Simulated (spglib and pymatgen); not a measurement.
**NdIn2Ni9 in P4/mbm**

Space group P4/mbm (No. 127); a = b = 8.281 Å, c = 4.861 Å, α = β = γ = 90.00°

```
atom  site  symmetry       x       y       z
----  ----  --------  ------  ------  ------
Nd      2a     4/m..  0.0000  0.0000  0.0000
In      4g      m.2m  0.1240  0.3760  0.0000
Ni      8k       ..m  0.3234  0.1766  0.2481
Ni      8j       m..  0.0644  0.2088  0.5000
Ni      2c      m.mm  0.0000  0.5000  0.5000
```

List all atoms of the conventional cell.

24 atoms, in fractional coordinates:

```tsv
atom	x	y	z
Nd	0.0000	0.0000	0.0000
Nd	0.5000	0.5000	0.0000
In	0.1240	0.3760	0.0000
In	0.3760	0.8760	0.0000
In	0.6240	0.1240	0.0000
In	0.8760	0.6240	0.0000
Ni	0.1766	0.6766	0.2481
Ni	0.1766	0.6766	0.7519
Ni	0.3234	0.1766	0.2481
Ni	0.3234	0.1766	0.7519
Ni	0.6766	0.8234	0.2481
Ni	0.6766	0.8234	0.7519
Ni	0.8234	0.3234	0.2481
Ni	0.8234	0.3234	0.7519
Ni	0.0644	0.2088	0.5000
Ni	0.2088	0.9356	0.5000
Ni	0.2912	0.4356	0.5000
Ni	0.4356	0.7088	0.5000
Ni	0.5644	0.2912	0.5000
Ni	0.7088	0.5644	0.5000
Ni	0.7912	0.0644	0.5000
Ni	0.9356	0.7912	0.5000
Ni	0.0000	0.5000	0.5000
Ni	0.5000	0.0000	0.5000
```

Coordinates from mp-1190769 of the Materials Project (computed, not measured). By spglib and pymatgen, symprec 0.01 Å.
